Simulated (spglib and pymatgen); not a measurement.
## LuB$_{2}$Os$_{3}$ in P6/mmm

Space group P6/mmm (No. 191); a = b = 5.5197 Å, c = 3.0314 Å, α = β = 90.00°, γ = 120.00°

```tsv
atom	site	symmetry	x	y	z
Lu	1a	6/mmm	0.0000	0.0000	0.0000
B	2c	-6m2	0.3333	0.6667	0.0000
Os	3g	mmm	0.5000	0.5000	0.5000
```

All B atoms are moved by 0.15 Å along [110], the rest is kept.

**Question.** Which space group has the crystal after this change?

**Answer.** Orthorhombic, point group mm2 (order 4, from 24), Pearson symbol oS12. Sites in one of the equivalent settings:

Space group Amm2 (No. 38); a = 3.031 Å, b = 9.560 Å, c = 5.520 Å, α = β = γ = 90.00°

```
atom  site  symmetry       x       y       z
----  ----  --------  ------  ------  ------
Lu      2a       mm2  0.0000  0.0000  0.0000
B       4d       m..  0.0000  0.3333  0.0272
Os      4e       m..  0.5000  0.2500  0.2500
Os      2b       mm2  0.5000  0.0000  0.5000
```

Coordinates from mp-2880 of the Materials Project (computed, not measured). Analysis: spglib and pymatgen, 0.01 Å.
